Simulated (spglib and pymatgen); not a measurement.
Space group P2₁/c (No. 14); a = 5.772 Å, b = 5.752 Å, c = 9.964 Å, α = 90.00°, β = 125.33°, γ = 90.00°

| atom | site | symmetry | x | y | z |
|---|---|---|---|---|---|
| Sr | 4e | 1 | 0.2463 | 0.9894 | 0.2490 |
| Sc | 2b | -1 | 0.5000 | 0.5000 | 0.5000 |
| Sb | 2c | -1 | 0.0000 | 0.0000 | 0.5000 |
| O | 4e | 1 | 0.2320 | 0.2272 | 0.4716 |
| O | 4e | 1 | 0.8006 | 0.2374 | 0.0267 |
| O | 4e | 1 | 0.7031 | 0.0050 | 0.2561 |

### Question
What layers does a cut along (001) meet, and what is the surface unit cell?

### Answer
Surface mesh 5.752 Å × 5.772 Å, angle 90.0°, area 33.20 Å². The stacking repeats (up to a lateral shift) every 8.129 Å. Layers (atoms within 0.1 Å grouped), per mesh:

```json
[
 {"layer": "1", "height (Å)": "0.05", "atoms": "O2 Sr2", "formal charge": "0", "gap to next (Å)": "1.81"},
 {"layer": "2", "height (Å)": "1.86", "atoms": "O2", "formal charge": "-4", "gap to next (Å)": "0.22"},
 {"layer": "3", "height (Å)": "2.08", "atoms": "Sb Sc", "formal charge": "+8", "gap to next (Å)": "0.22"},
 {"layer": "4", "height (Å)": "2.31", "atoms": "O2", "formal charge": "-4", "gap to next (Å)": "1.81"},
 {"layer": "5", "height (Å)": "4.11", "atoms": "O2 Sr2", "formal charge": "0", "gap to next (Å)": "1.81"},
 {"layer": "6", "height (Å)": "5.92", "atoms": "O2", "formal charge": "-4", "gap to next (Å)": "0.22"},
 {"layer": "7", "height (Å)": "6.15", "atoms": "Sb Sc", "formal charge": "+8", "gap to next (Å)": "0.22"},
 {"layer": "8", "height (Å)": "6.37", "atoms": "O2", "formal charge": "-4", "gap to next (Å)": "1.81"}
]
```

With formal charges Sr +2, Sc +3, Sb +5, O -2: the layers are charged, but a repeat unit that starts at layer 1 has no dipole, Tasker type II (non-polar for that cut).

The structure is the DFT-relaxed one (GGA, GGA+U or r2SCAN) of Materials Project entry mp-1106218. Worked out with spglib and pymatgen to 0.01 Å.
